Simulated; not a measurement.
Unnamed-code run on CoPt (P4mm, 2 atoms in the cell): relaxation of the atoms.

Level of theory: PBE (plane waves, PAW; the unnamed code).

The change in words: one atom moved by 0.15 angstrom; relax: default → atoms; relax.f_tol: default → 0.01 eV/Å. Reference geometry:
```yaml
crystal:
  lattice:
    - [2.70345, 0.00000, 0.00000]
    - [0.00000, 2.70345, 0.00000]
    - [0.00000, 0.00000, 3.71850]
  atoms:
    - { symbol: Co, position: [0.00000, 0.00000, 0.00000], spin: 2.0 }
    - { symbol: Pt, position: [0.50000, 0.50000, 0.50000] }
```
(The spins are starting values, not results.)

Reference input (self-consistent single point, DFT, PBE, plane waves, default PAW files): basis.ecutwfc = 420 eV; kpoints.mp_grid.grid = 12 12 9; hamiltonian.xc = pbe; hamiltonian.pseudopotentials = {kind: paw} (the program's default PAW files); magnetization.spin_polarized = true; scf.occupations.method = gaussian; scf.occupations.width = 0.1 eV. This run's input differs from it in these lines:

```diff
@@ -7,3 +7,3 @@
   atoms:
-    - { symbol: Co, position_ang: [0.00000000, 0.00000000, 0.00000000], spin: 2.0 }
+    - { symbol: Co, position_ang: [0.00000000, 0.00000000, 0.15000057], spin: 2.0 }
     - { symbol: Pt, position_ang: [1.35172500, 1.35172500, 1.85925000] }
@@ -20,2 +20,4 @@
   occupations: { method: gaussian, width: 0.1 }
+relax:
+  f_tol: 0.01
 output:
```

Log, with long lists cut:

```
   [... SCF lines of the steps left out ...]
relax step   1: F+E_penalty+E_count = -17649.25793389 eV  Δ(F+E_penalty+E_count) = +0.000e0 eV  max|allowed force component| = 1.083e0 eV/Å  Δτ_max = 0.0000 Å  (12 SCF iters, dr2 threshold 2.50e-6 eV, accepted)
relax step   2: F+E_penalty+E_count = -17649.32521302 eV  Δ(F+E_penalty+E_count) = -6.728e-2 eV  max|allowed force component| = 4.276e-1 eV/Å  Δτ_max = 0.0448 Å  (8 SCF iters, dr2 threshold 7.33e-5 eV, accepted)
relax step   3: F+E_penalty+E_count = -17649.33809873 eV  Δ(F+E_penalty+E_count) = -1.289e-2 eV  max|allowed force component| = 3.888e-3 eV/Å  Δτ_max = 0.0300 Å  (8 SCF iters, dr2 threshold 1.14e-5 eV, accepted)
relax step   4: F+E_penalty+E_count = -17649.33809876 eV  Δ(F+E_penalty+E_count) = -2.603e-8 eV  max|allowed force component| = 3.842e-3 eV/Å  Δτ_max = 0.0000 Å  (4 SCF iters, accepted)
the relaxation is at rest under the 8 symmetry operations that the run kept from its start: a minimum is not shown …
the relaxation's final electronic state is not compared with the one that a single-point calculation of its input finds at the relaxed geometry …
Stability not checked: this state was not tested for a lower state beside it, because too few of the mixer's solves of this state at the end of the SCF gave a …
Magnetization: 2.3033 μB (18.6516 up, 16.3484 down)
   [... lines left out ...]
Absolute magnetization: 2.4815 μB (∫|ρ↑−ρ↓|, with the PAW one-centre terms)
Free energy (F): -17649.338099 eV
Fermi energy:    20.412074 eV
   [... lines left out ...]
  The stress holds the Pulay correction. Without it, at fixed plane waves, as pw.x and ABINIT print it: P = -1.1244 GPa
--- Relaxed structure (4 steps of the walk, 4 accepted, 0 SCFs on fresh bases) ---
  F+E_penalty+E_count = -17649.33809876 eV   max|allowed force component| = 3.842e-3 eV/Å
  atoms:
    - { symbol: Co, position: [-2.849588406498712e-34, 0.0, 0.020243307417861626] }
    - { symbol: Pt, position: [0.5, 0.5, 0.5200956921787497] }
```

The run converged. 

Summary of the result:
Free energy E − TS (on the zero of these files): -17649.3381 eV
Fermi level (on the code's own zero): 20.41 eV
Pressure: -1.01 GPa
Largest force (vector length): 0.004 eV/Å
Size of the cell's spin moment: 2.30 μB
Relaxation steps: 4

The starting cell has typed, rounded lattice constants, without a prior relaxation at this level. Its lattice was rescaled by up to half a per cent. For this run, on top of that: one atom moved by 0.15 angstrom. The magnetic order is the one reached from the typed start; others were not searched systematically. The relaxation keeps the symmetry of its start, so its end need not be a minimum. The unnamed code's pressure includes its estimate of the finite-basis (Pulay) stress.

Cost on one core of a shared machine: roughly 70 s.

Keys are those of the unnamed code.
